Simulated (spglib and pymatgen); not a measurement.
Space group Fm-3m (No. 225); a = b = c = 11.5305 Å, α = β = γ = 90.00°

```json
[
 {"atom": "K", "site": "8c", "symmetry": "-43m", "x": "0.2500", "y": "0.2500", "z": "0.2500"},
 {"atom": "Y", "site": "24e", "symmetry": "4m.m", "x": "0.0000", "y": "0.0000", "z": "0.2401"},
 {"atom": "F", "site": "32f", "symmetry": ".3m", "x": "0.1122", "y": "0.1122", "z": "0.1122"},
 {"atom": "F", "site": "48i", "symmetry": "m.m2", "x": "0.1659", "y": "0.1659", "z": "0.5000"}
]
```

Task: Do the factor-group analysis of the Γ-point phonons.

Result: Point group m-3m, 28 atoms in the primitive cell, 84 modes. Γ = 3A1g + A2g + 4Eg + 4T1g + 6T2g + 2A2u + 2Eu + 8T1u + 4T2u. Acoustic: T1u. IR active: 7T1u. Raman active: 3A1g + 4Eg + 6T2g. Silent: A2g + 4T1g + 2A2u + 2Eu + 4T2u. (Labels as in phonopy's character tables, standard setting.)

The structure is the DFT-relaxed one (GGA, GGA+U or r2SCAN) of Materials Project entry mp-2943. (spglib and pymatgen; tolerance 0.01 Å.)
